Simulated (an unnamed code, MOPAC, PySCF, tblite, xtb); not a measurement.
System: H₃, doublet: collinear H-H-H surface. Scanned: first H-H distance and second H-H distance.

- GFN2-xTB, 300 K electronic temperature (tblite)
- UHF/def2-SVP (PySCF)
- FCI/cc-pVDZ = full CI/cc-pVDZ, frozen core (unnamed code)
- UHF/cc-pVDZ (unnamed code)
- MP2/cc-pVDZ = MP2 on UHF/cc-pVDZ, frozen core run with the unnamed code
- CCSD/cc-pVDZ = unnamed code with CCSD on UHF/cc-pVDZ, frozen core
- CCSD(T)/cc-pVDZ = CCSD(T) on UHF/cc-pVDZ, frozen core in the unnamed code
- CASSCF(3,3)/cc-pVDZ (unnamed code)
- MRCISD+Q/cc-pVDZ = unnamed code with FIC MRCISD+Q on CASSCF(3,3)/cc-pVDZ, frozen core
- NEVPT2/cc-pVDZ = SC NEVPT2 on CASSCF(3,3)/cc-pVDZ, frozen core (unnamed code)
- NEVPT4(SD)/cc-pVDZ = FIC NEVPT4(SD) on CASSCF(3,3)/cc-pVDZ, frozen core (unnamed code)
- UKS-CAM-B3LYP/cc-pVDZ = unrestricted CAM-B3LYP/cc-pVDZ run with the unnamed code
- UKS-BLYP/cc-pVDZ = unrestricted BLYP/cc-pVDZ (unnamed code)
- UKS-PBE/cc-pVDZ = unrestricted PBE/cc-pVDZ (unnamed code)
- AM1, unrestricted, heats of formation (MOPAC)
- PM3, unrestricted, heats of formation (MOPAC)
- GFN1-xTB (xtb)
- UKS-B3LYP/6-31G* = unrestricted B3LYP/6-31G*, spherical d (PySCF)
- UMP2/6-31G* = PySCF with unrestricted MP2 (frozen core)/6-31G*, spherical d
- UKS-B3LYP/3-21G = unrestricted B3LYP/3-21G run with PySCF
- UMP2/3-21G = unrestricted MP2 (frozen core)/3-21G (PySCF)

Energies in eV at chosen points (x: first H-H distance (Å); y: second H-H distance (Å)), relative to x = 2.15, y = 0.74:

```
method                 (0.81, 1.86)  (0.92, 1.03)  (1.34, 1.49)  (1.21, 0.96)  (1.02, 1.49)  (0.92, 0.69)  (0.63, 0.96)
---------------------  ------------  ------------  ------------  ------------  ------------  ------------  ------------
GFN2-xTB                     -0.116        -0.247         0.620        -0.329        -0.086         1.111         1.533
UHF                           0.123         0.674         2.094         0.754         0.963         1.213         1.531
FCI/cc-pVDZ                   0.074         0.399         1.925         0.513         0.760         0.983         1.348
UHF/cc-pVDZ                   0.121         0.671         2.086         0.749         0.956         1.215         1.536
MP2/cc-pVDZ                   0.094         0.538         2.291         0.657         0.892         1.052         1.396
CCSD/cc-pVDZ                  0.074         0.409         1.934         0.523         0.766         0.992         1.355
CCSD(T)/cc-pVDZ               0.074         0.401         1.928         0.516         0.762         0.985         1.350
CASSCF(3,3)/cc-pVDZ           0.070         0.625         1.827         0.647         0.761         1.305         1.653
MRCISD+Q/cc-pVDZ              0.075         0.404         1.936         0.521         0.769         0.985         1.350
NEVPT2/cc-pVDZ                0.069         0.436         1.866         0.528         0.744         1.054         1.419
NEVPT4(SD)/cc-pVDZ            0.074         0.405         1.923         0.519         0.763         0.992         1.357
UKS-CAM-B3LYP/cc-pVDZ         0.032         0.151         1.736         0.285         0.601         0.775         1.161
UKS-BLYP/cc-pVDZ              0.017         0.050         1.532         0.177         0.499         0.715         1.113
UKS-PBE/cc-pVDZ               0.021         0.088         1.602         0.217         0.529         0.747         1.148
AM1                           0.176         0.259         2.757         0.675         1.165        -0.109         0.017
PM3                           0.062        -0.246         2.416         0.306         0.894        -0.711        -0.512
GFN1-xTB                     -0.008         0.169         1.379         0.213         0.476         1.062         1.599
UKS-B3LYP/6-31G*              0.078         0.206         1.833         0.367         0.705         0.691         1.029
UMP2/6-31G*                   0.139         0.710         2.307         0.812         1.008         1.124         1.410
UKS-B3LYP/3-21G               0.068         0.180         1.823         0.346         0.689         0.688         1.044
UMP2/3-21G                    0.130         0.696         2.307         0.801         1.000         1.130         1.434
```
